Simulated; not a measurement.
This cell was written in a non-standard basis with a shifted origin.

```cif
data_GeSe
_chemical_formula_sum 'Ge1 Se1'
_space_group_name_H-M_alt 'P 1'
_space_group_IT_number 1
_cell_length_a 4.16127
_cell_length_b 5.71981
_cell_length_c 3.92430
_cell_angle_alpha 90.000
_cell_angle_beta 61.866
_cell_angle_gamma 43.321
loop_
_space_group_symop_operation_xyz
  'x, y, z'
loop_
_atom_site_label
_atom_site_type_symbol
_atom_site_fract_x
_atom_site_fract_y
_atom_site_fract_z
_atom_site_occupancy
Ge1 Ge 0.60669 0.44284 0.04381 1
Se1 Se 0.76167 0.90409 0.96633 1
```

Problem. Reduce this cell to its standard setting and name the space group.

Solution. Trigonal, point group 3m, Pearson symbol hR2; the primitive cell holds 2 atoms. Sites, in one of the equivalent choices of origin:

Space group R3m, hexagonal axes (No. 160); a = 3.9243 Å, b = 3.9243 Å, c = 10.4711 Å, α = 90.00°, β = 90.00°, γ = 120.00°

```tsv
atom	site	symmetry	x	y	z
Ge	3a	3m	0.0000	0.0000	0.7694
Se	3a	3m	0.0000	0.0000	0.2306
```

Relaxed structure: HSE06, not spin-polarised, no dispersion term. This is a model phase: the elements were set into a structure type, and it need not exist. Analysis: spglib and pymatgen, 0.01 Å.
